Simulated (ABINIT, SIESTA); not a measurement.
An ABINIT input for a self-consistent single point of NbP2 (P1, 6 atoms in the cell) (DFT, LDA (PW92), plane waves, norm-conserving pseudopotentials (PseudoDojo nc-sr-04 LDA standard)):

```
# NbP2, PseudoDojo nc-sr-04 LDA standard
pp_dirpath "./"
pseudos "Nb.upf, P.upf"
acell 4.7410751922 4.7410751922 7.5777098804 Angstrom
rprim
         0.9373401222   -0.3484156933    0.0000000000
         0.9373401222    0.3484156933    0.0000000000
        -0.4859312455    0.0000000000    0.8739970393
natom 6
ntypat 2
znucl 41 15
typat 1 1 2 2 2 2
xcart
         4.5074846885   -0.0185900887    5.2783818830
         0.7235013903   -0.0123212610    1.3051343773
         1.9930329414   -0.0155655239    5.9756999800
         3.2233626045    0.0034837833    0.6747671361
        -0.7698083788    0.0313441384    3.4987964820
         5.9396887542    0.0116489520    3.1359081415
      Angstrom
ecut 1116 eV
ixc 7
occopt 3
tsmear 0.00367493
nband 30
kptopt 1
ngkpt 6 6 3
nshiftk 1
shiftk 0 0 0
nstep 100
tolvrs 1.0e-11
prtwf 0
prtden 0
enunit 1
```

**Question.** Write the same calculation as an input for SIESTA.

**Answer.** This is the input that was run; spellings and numerical settings could be chosen otherwise.

```
# files in the folder: Nb.psml P.psml (PseudoDojo LDA standard)
SystemName  NbP2
SystemLabel NbP2

NumberOfAtoms                6
NumberOfSpecies              2
%block ChemicalSpeciesLabel
  1 41 Nb
  2 15 P
%endblock ChemicalSpeciesLabel
LatticeConstant              1.0 Ang
%block LatticeVectors
     4.444000000   -1.651865000    0.000000000
     4.444000000    1.651865000    0.000000000
    -3.682246000    0.000000000    6.622896000
%endblock LatticeVectors
AtomicCoordinatesFormat      ScaledCartesian
%block AtomicCoordinatesAndAtomicSpecies
     4.507484688   -0.018590089    5.278381883  1
     0.723501390   -0.012321261    1.305134377  1
     1.993032941   -0.015565524    5.975699980  2
     3.223362605    0.003483783    0.674767136  2
    -0.769808379    0.031344138    3.498796482  2
     5.939688754    0.011648952    3.135908142  2
%endblock AtomicCoordinatesAndAtomicSpecies

XC.functional                LDA
XC.authors                   PW92
PAO.BasisSize                DZP
PAO.EnergyShift              0.01 Ry
MeshCutoff                   400 Ry
%block kgrid.MonkhorstPack
    6   0   0  0.0
    0   6   0  0.0
    0   0   3  0.0
%endblock kgrid.MonkhorstPack
OccupationFunction           FD
ElectronicTemperature        100.0 meV

MaxSCFIterations             150
SCF.Mixer.Method             Pulay
SCF.Mixer.Weight             0.1
SCF.Mixer.History            6
SCF.DM.Tolerance             1.0E-05
Diag.ParallelOverK           true
WriteForces                  true
```

Basis, cutoffs, solver keys and any potentials are the target program's own. This input uses DFT, LDA PW92, numerical atomic orbitals DZP, PseudoDojo LDA standard norm-conserving potentials (rewritten from UPF to PSML). LDA parametrisations can differ slightly between programs.

The starting cell comes from a database of computed structures (which also holds hypothetical and non-ambient phases and stackings), without a prior relaxation at this level. Its atoms were displaced at random from the sites of space group no. 12.
